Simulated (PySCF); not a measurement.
Gas-phase reaction: 2 OH + 3 BHF2 → 2 BH2F + HBO2 + 2 F2

Energies from PySCF, thermal terms from the rigid-rotor harmonic-oscillator model, ideal gas at 1 bar. † marks an energy on the PBE0/def2-TZVP geometry and frequencies; other levels use their own. 6-31G* has spherical d functions here. Open shells (unrestricted): OH (multiplicity 2, electronic degeneracy 4); the rest are closed-shell singlets. Spin-orbit splitting is ignored; it lowers the true energy and changes the entropy of OH. BH2F: computed as isolated molecules; such fragments, hydroxides, amides, oligomers or adducts are transient or little studied in the gas. The harmonic model lacks anharmonicity and excited electronic states, which grow with temperature; levels with a mode under 35 cm⁻¹ are left out.

| level | ΔE electronic, kJ | ΔH°(298 K), kJ | ΔS°(298 K), J/K | ΔG°(1400 K), kJ |
|---|---|---|---|---|
| HF/6-31G* | 1251 | 1250 | -10 | 1267 |
| PBE0/def2-QZVP† | 982 | 981 | -10 | 998 |
| r2SCAN/def2-TZVP† | 975 | 974 | -10 | 991 |
| LDA/def2-TZVP† | 860 | 858 | -10 | 875 |
| ωB97X-V/def2-TZVP† | 960 | 958 | -10 | 975 |
ΔH° is lowest at LDA/def2-TZVP† and highest at HF/6-31G*. No reference value is set beside these.
